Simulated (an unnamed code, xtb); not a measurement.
One start relaxed at several levels (xtb for GFN2-xTB, else the unnamed code in def2-TZVP; the unnamed code runs restricted): TiCl2(CH3)2, start shape: trigonal monopyramidal, C at the apex.

```xyz
11

Ti    -0.2531    -1.1354    -0.1709
C      0.4612     0.3788     1.4229
H      0.6278    -0.1388     2.3675
H      1.3914     0.8418     1.0937
H     -0.2985     1.1484     1.5598
C     -0.3751     0.5651    -1.7318
H     -0.0768     1.5058    -1.2690
H      0.2919     0.3430    -2.5647
H     -1.3980     0.6496    -2.0986
Cl    -2.2957    -1.6964     1.2775
Cl     1.9248    -2.4621     0.1134
```
Charge 0, spin multiplicity 1.

The start has about Cs symmetry, which a relaxation tends to keep; saddle points are then followed down their imaginary modes, and whether a run stops on one can hang on numerical noise. Bonds are judged by distance (1.2 times the sum of covalent radii, 1.32 for bridging hydrogen, 1.5 where pieces are held stiffly; atoms across a flat four-ring of two O, N, S or halogen bridges, and doubly bridged s-block atoms, are not joined).

```json
[
 {"level": "GFN2-xTB", "first stationary point": "first-order saddle, 76i cm⁻¹", "lowering from it (kcal/mol)": "0.3", "final structure": "same bonds, tetrahedral", "point group": "C2v", "Cl–Ti bonds (Å)": "2.148", "C–Ti bonds (Å)": "2.054", "C–H bonds (Å)": "1.100 to 1.102", "lowest mode (cm⁻¹)": "65", "rough cost (core-s, shared machine)": "-"},
 {"level": "PBE", "first stationary point": "first-order saddle, 93i cm⁻¹", "lowering from it (kcal/mol)": "0.5", "final structure": "same bonds, tetrahedral", "point group": "C2v", "Cl–Ti bonds (Å)": "2.205", "C–Ti bonds (Å)": "2.057", "C–H bonds (Å)": "1.101 to 1.102", "lowest mode (cm⁻¹)": "82", "rough cost (core-s, shared machine)": "600"},
 {"level": "PBE0", "first stationary point": "first-order saddle, 97i cm⁻¹", "lowering from it (kcal/mol)": "0.6", "final structure": "same bonds, tetrahedral", "point group": "C2v", "Cl–Ti bonds (Å)": "2.195", "C–Ti bonds (Å)": "2.037", "C–H bonds (Å)": "1.094 to 1.095", "lowest mode (cm⁻¹)": "85", "rough cost (core-s, shared machine)": "1000"}
]
```
